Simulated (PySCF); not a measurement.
C2H4F, SMILES [CH2]CF, multiplicity 2. Coordinates come from a TPSSh-D3(BJ)/def2-TZVP optimisation. The isomer is the one that the SMILES or the coordinates give; other isomers of the formula were not compared.

These are PySCF 2.14.0 with TPSSh-D3(BJ)/def2-TZVP values and carry that method's errors.

Harmonic wavenumbers (cm⁻¹): 84, 398, 518, 814, 967, 1066, 1138, 1247, 1391, 1463, 1496, 2974, 3059, 3148, 3257. Rotational constants (GHz): 40.77, 9.919, 8.592; symmetry number 1.

### Question
Work out the zero-point energy and the ideal-gas rigid-rotor harmonic-oscillator thermochemistry at 298.15 K and 1 atm.

### Answer
ZPE = ½ Σ hcν = ½ × 23020 cm⁻¹ = 32.91 kcal/mol. H − E(el) = 36.21 kcal/mol. Entropy in cal/(mol K): translation 37.47, rotation 22.05, vibration 5.90, spin 1.38, total 66.80. G − E(el) = 16.30 kcal/mol. Cp = 14.64 cal/(mol K). Modes under 150 cm⁻¹ make the vibrational entropy uncertain.
